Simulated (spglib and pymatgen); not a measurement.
Space group P2₁3 (No. 198); a = 6.672 Å, b = 6.672 Å, c = 6.672 Å, α = 90.00°, β = 90.00°, γ = 90.00°

| atom | site | symmetry | x | y | z |
|---|---|---|---|---|---|
| Te | 4a | .3. | 0.3709 | 0.3709 | 0.3709 |
| Pt | 4a | .3. | 0.9923 | 0.9923 | 0.9923 |
| Pb | 4a | .3. | 0.6318 | 0.6318 | 0.6318 |

Problem. Expand the sites to the full conventional cell.

Solution. 12 atoms, in fractional coordinates:

| atom | x | y | z |
|---|---|---|---|
| Te | 0.1291 | 0.6291 | 0.8709 |
| Te | 0.3709 | 0.3709 | 0.3709 |
| Te | 0.6291 | 0.8709 | 0.1291 |
| Te | 0.8709 | 0.1291 | 0.6291 |
| Pt | 0.0077 | 0.4923 | 0.5077 |
| Pt | 0.4923 | 0.5077 | 0.0077 |
| Pt | 0.5077 | 0.0077 | 0.4923 |
| Pt | 0.9923 | 0.9923 | 0.9923 |
| Pb | 0.1318 | 0.8682 | 0.3682 |
| Pb | 0.3682 | 0.1318 | 0.8682 |
| Pb | 0.6318 | 0.6318 | 0.6318 |
| Pb | 0.8682 | 0.3682 | 0.1318 |

The structure is the DFT-relaxed one (GGA, GGA+U or r2SCAN) of Materials Project entry mp-1217437. By spglib and pymatgen, symprec 0.01 Å.
